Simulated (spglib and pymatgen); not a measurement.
```cif
data_Br24Os2Se4
_chemical_formula_sum 'Os2 Se4 Br24'
_space_group_name_H-M_alt 'C2/m'
_space_group_IT_number 12
_space_group_name_Hall '-C 2y'
_cell_length_a 14.17443
_cell_length_b 11.39649
_cell_length_c 6.67879
_cell_angle_alpha 90.000
_cell_angle_beta 112.137
_cell_angle_gamma 90.000
loop_
_atom_site_label
_atom_site_type_symbol
_atom_site_symmetry_multiplicity
_atom_site_Wyckoff_symbol
_atom_site_fract_x
_atom_site_fract_y
_atom_site_fract_z
_atom_site_occupancy
Os1 Os 2 a 0.00000 0.00000 0.00000 1
Se1 Se 4 i 0.27869 0.00000 0.26801 1
Br1 Br 8 j 0.10388 0.15308 0.25328 1
Br2 Br 8 j 0.37112 0.15827 0.20080 1
Br3 Br 4 i 0.12542 0.00000 0.82151 1
Br4 Br 4 i 0.15017 0.50000 0.34749 1
```

### Question
List the strongest reflections for Cu Kα radiation (λ = 1.54184 Å).

### Answer
Simulated powder pattern, Cu Kα, λ = 1.54184 Å (kinematic, ideal powder, no thermal factors, no anomalous dispersion; the 30 strongest lines at most, above 1 %, up to 2θ = 90°):

| 2θ (°) | I/Imax (%) | hkl |
|---|---|---|
| 10.28 | 51 | (110) |
| 14.32 | 17 | (001) |
| 15.44 | 100 | (-1 1 1) |
| 15.55 | 53 | (020)+(-2 0 1) |
| 21.75 | 33 | (310) |
| 23.18 | 9.1 | (201) |
| 25.48 | 7.7 | (-4 0 1) |
| 27.17 | 25 | (400) |
| 28.03 | 11 | (221) |
| 28.86 | 31 | (002) |
| 29.70 | 78 | (131) |
| 30.95 | 65 | (-3 3 1) |
| 31.39 | 34 | (-4 0 2) |
| 32.59 | 12 | (-5 1 1) |
| 36.48 | 17 | (202) |
| 37.68 | 31 | (331) |
| 39.71 | 25 | (-5 3 1) |
| 39.87 | 15 | (222) |
| 40.55 | 17 | (-6 0 2) |
| 41.99 | 8.5 | (440) |
| 47.52 | 45 | (-3 3 3) |
| 47.89 | 23 | (060) |
| 48.77 | 7.5 | (531) |
| 48.88 | 7.7 | (242) |
| 51.25 | 19 | (-7 3 1) |
| 54.27 | 8.2 | (512) |
| 54.57 | 7.3 | (730) |
| 58.38 | 10 | (-4 6 2) |
| 61.67 | 7.4 | (262) |
| 64.51 | 7.9 | (-6 6 2) |

Structure: Materials Project mp-1104676, relaxed with DFT. Analysis: spglib and pymatgen, 0.01 Å.
